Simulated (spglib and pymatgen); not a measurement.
## EuIn in P4/mmm

Space group P4/mmm (No. 123); a = b = 3.7946 Å, c = 4.3007 Å, α = β = γ = 90.00°

```tsv
atom	site	symmetry	x	y	z
Eu	1a	4/mmm	0.0000	0.0000	0.0000
In	1d	4/mmm	0.5000	0.5000	0.5000
```

Question: What layers does a cut along (001) meet, and what is the surface unit cell?

Answer: Surface mesh 3.795 Å × 3.795 Å, angle 90.0°, area 14.40 Å². The stacking repeats (up to a lateral shift) every 4.301 Å. Layers (atoms within 0.1 Å grouped), per mesh:

| layer | height (Å) | atoms | gap to next (Å) |
|---|---|---|---|
| 1 | 0.00 | Eu | 2.15 |
| 2 | 2.15 | In | 2.15 |

The structure is the DFT-relaxed one (GGA, GGA+U or r2SCAN) of Materials Project entry mp-1058490. By spglib and pymatgen, symprec 0.01 Å.
